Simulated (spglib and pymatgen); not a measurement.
Data:

```
CELL_PARAMETERS angstrom
      9.61281     0.00000     0.00000
     -4.80641     8.32494     0.00000
      0.00000     0.00000     6.00284
ATOMIC_POSITIONS crystal
  La 0.33333 0.66667 0.24782
  La 0.66667 0.33333 0.74782
  H  0.77614 0.84327 0.36130
  H  0.93287 0.77614 0.86130
  H  0.15673 0.93287 0.36130
  H  0.22386 0.15673 0.86130
  H  0.06713 0.22386 0.36130
  H  0.84327 0.06713 0.86130
  S  0.69879 0.60358 0.25273
  S  0.09521 0.69879 0.75273
  S  0.39642 0.09521 0.25273
  S  0.30121 0.39642 0.75273
  S  0.90479 0.30121 0.25273
  S  0.60358 0.90479 0.75273
  O  0.81280 0.79462 0.24770
  O  0.01818 0.81280 0.74770
  O  0.20538 0.01818 0.24770
  O  0.18720 0.20538 0.74770
  O  0.98182 0.18720 0.24770
  O  0.79462 0.98182 0.74770
  O  0.53284 0.56798 0.25289
  O  0.96486 0.53284 0.75289
  O  0.43202 0.96486 0.25289
  O  0.46716 0.43202 0.75289
  O  0.03514 0.46716 0.25289
  O  0.56798 0.03514 0.75289
  O  0.19115 0.74891 0.54770
  O  0.44224 0.19115 0.04770
  O  0.25109 0.44224 0.54770
  O  0.80885 0.25109 0.04770
  O  0.55776 0.80885 0.54770
  O  0.74891 0.55776 0.04770
  O  0.80565 0.25893 0.45341
  O  0.54672 0.80565 0.95341
  O  0.74107 0.54672 0.45341
  O  0.19435 0.74107 0.95341
  O  0.45328 0.19435 0.45341
  O  0.25893 0.45328 0.95341
```

Q: Determine the space group and list the independent atoms.

A: Hexagonal, point group 6, Pearson symbol hP38; the primitive cell holds 38 atoms. Sites, in one of the equivalent choices of origin:

Space group P6₃ (No. 173); a = b = 9.613 Å, c = 6.003 Å, α = β = 90.00°, γ = 120.00°

```
atom  site  symmetry       x       y       z
----  ----  --------  ------  ------  ------
La      2b       3..  0.3333  0.6667  0.2478
H       6c         1  0.0671  0.2239  0.3613
S       6c         1  0.3964  0.0952  0.2527
O       6c         1  0.2054  0.0182  0.2477
O       6c         1  0.0351  0.4672  0.2529
O       6c         1  0.4422  0.1911  0.0477
O       6c         1  0.4533  0.1944  0.4534
```

The structure is the DFT-relaxed one (GGA, GGA+U or r2SCAN) of Materials Project entry mp-1222988. Analysis: spglib and pymatgen, 0.01 Å.
